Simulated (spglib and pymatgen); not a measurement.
**ScGa2 in Imma**

Space group Imma (No. 74); a = 4.2707 Å, b = 6.6095 Å, c = 7.4468 Å, α = 90.00°, β = 90.00°, γ = 90.00°

| atom | site | symmetry | x | y | z |
|---|---|---|---|---|---|
| Sc | 4e | mm2 | 0.0000 | 0.2500 | 0.4847 |
| Ga | 8h | m.. | 0.0000 | 0.5152 | 0.1658 |

Generate every atomic position in the conventional cell.

12 atoms, in fractional coordinates:

```json
[
 {"atom": "Sc", "x": "0.0000", "y": "0.2500", "z": "0.4847"},
 {"atom": "Sc", "x": "0.0000", "y": "0.7500", "z": "0.5153"},
 {"atom": "Sc", "x": "0.5000", "y": "0.2500", "z": "0.0153"},
 {"atom": "Sc", "x": "0.5000", "y": "0.7500", "z": "0.9847"},
 {"atom": "Ga", "x": "0.0000", "y": "0.0152", "z": "0.8342"},
 {"atom": "Ga", "x": "0.0000", "y": "0.4848", "z": "0.8342"},
 {"atom": "Ga", "x": "0.0000", "y": "0.5152", "z": "0.1658"},
 {"atom": "Ga", "x": "0.0000", "y": "0.9848", "z": "0.1658"},
 {"atom": "Ga", "x": "0.5000", "y": "0.0152", "z": "0.6658"},
 {"atom": "Ga", "x": "0.5000", "y": "0.4848", "z": "0.6658"},
 {"atom": "Ga", "x": "0.5000", "y": "0.5152", "z": "0.3342"},
 {"atom": "Ga", "x": "0.5000", "y": "0.9848", "z": "0.3342"}
]
```

The structure is the DFT-relaxed one (GGA, GGA+U or r2SCAN) of Materials Project entry mp-11412. Worked out with spglib and pymatgen to 0.01 Å.
